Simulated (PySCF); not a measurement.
Gas-phase reaction: C2H2 (acetylene) + 6 GeH3 → 2 CH3GeH3 + 4 GeH2

Computed with PySCF and rigid-rotor harmonic-oscillator thermochemistry at 1 bar. † marks an energy on the PBE0/def2-TZVP geometry and frequencies; other levels use their own. CCSD(T) freezes the core. 6-31G* has spherical d functions here. Open shells (unrestricted): GeH3 (multiplicity 2); the rest are closed-shell singlets. Ge: all electrons, no relativistic terms. GeH3, GeH2: computed as isolated molecules; such fragments, hydroxides, amides, oligomers or adducts are transient or little studied in the gas. CCSD(T) isn't extrapolated to the basis-set limit.

| level | ΔH°(298 K), kJ |
|---|---|
| CCSD(T)/def2-SVP† | … |
| HF/6-31G* | -296 |
| HF/def2-TZVP† | -267 |
| M06-2X/def2-TZVP† | -421 |
| PBE/def2-SVP | … |
| PBE/def2-TZVP† | -458 |
| PBE0/def2-QZVP† | -438 |
| r2SCAN/def2-TZVP† | … |
| LDA/def2-TZVP† | -500 |
| ωB97X-V/def2-TZVP† | … |

Complete the blanks.


- CCSD(T)/def2-SVP†, ΔH°(298 K), kJ: -423
- PBE/def2-SVP, ΔH°(298 K), kJ: -462
- r2SCAN/def2-TZVP†, ΔH°(298 K), kJ: -383
- ωB97X-V/def2-TZVP†, ΔH°(298 K), kJ: -493
